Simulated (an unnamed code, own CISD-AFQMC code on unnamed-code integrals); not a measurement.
CH4BN, SMILES `B[C]N` (lower singlet) (charge 0, multiplicity 1). This singlet lies 1.53 eV below the relaxed triplet at the level frozen-core CCSD(T)/cc-pVTZ // PBE0-D3(BJ)/def2-TZVP (unnamed code).

Cartesian coordinates (Å):
```xyz
7

B      1.3214     0.1765     0.3269
C     -0.0602    -0.0077     0.2319
N     -1.3187    -0.1762     0.1451
H      1.7520     1.2929     0.3316
H      2.0247    -0.7887     0.4006
H     -1.7976    -0.2735    -0.7455
H     -1.9215    -0.2233     0.9615
```
Charge 0, multiplicity 1.

Frozen-core energies in cc-pVDZ from the unnamed code at a geometry from PBE0-D3(BJ)/def2-TZVP; the HF reference has <S^2> = 0.00 and the T1 diagnostic is 0.020.

```tsv
level	energy (Ha)	difference from CCSDT(Q) (mHa)
HF	-119.27025	427.84
MP2	-119.64495	53.14
CCSD	-119.68238	15.71
CCSD(T)	-119.69609	2.00
CCSDT	-119.69709	1.00
phaseless AFQMC, CISD trial (own CISD-AFQMC code on the unnamed code integrals; ±0.34 mHa)	-119.69748	0.61
CCSDT(Q)	-119.69809	0.00
```
